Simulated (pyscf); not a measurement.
Single points on ωB97X-D3(BJ)/def2-SVP structures (PySCF, gas phase). Correlated levels are frozen-core, on RHF or UHF. ΔMP2 is the change of the MP2 total energy from the triple- to the quadruple-zeta basis.

Q: For `[CH2][CH2][F]` [doublet] → `[CH3][CH][F]` [doublet], a hydrogen shift (doublet surface; C–H broken, C–H formed), PBE/def2-TZVP gives ΔE‡ = 157.6 kJ/mol and ΔE = -24.7 kJ/mol (zero: the reactant's lowest minimum found). In which direction and how far do r²SCAN/def2-TZVP, M06-2X/def2-TZVP, CCSD(T)/def2-TZVPP + ΔMP2(QZVPP) move these?

A: r²SCAN: ΔE‡ = 176.9 kJ/mol, ΔE = -20.6 kJ/mol; M06-2X: ΔE‡ = 184.1 kJ/mol, ΔE = -19.7 kJ/mol; CCSD(T): ΔE‡ = 186.2 kJ/mol, ΔE = -17.1 kJ/mol. PBE's barrier lies under all of them, by 19.3 to 28.6 kJ/mol. Its reaction energy lies under all of them, by 4.1 to 7.6 kJ/mol. Low barriers are usual for a GGA, whose delocalisation error favours stretched bonds. This is the saddle that the search found; another between the same sides may lie lower. The CCSD(T) − MP2 part came from the unnamed code, without density fitting, on the same reference.
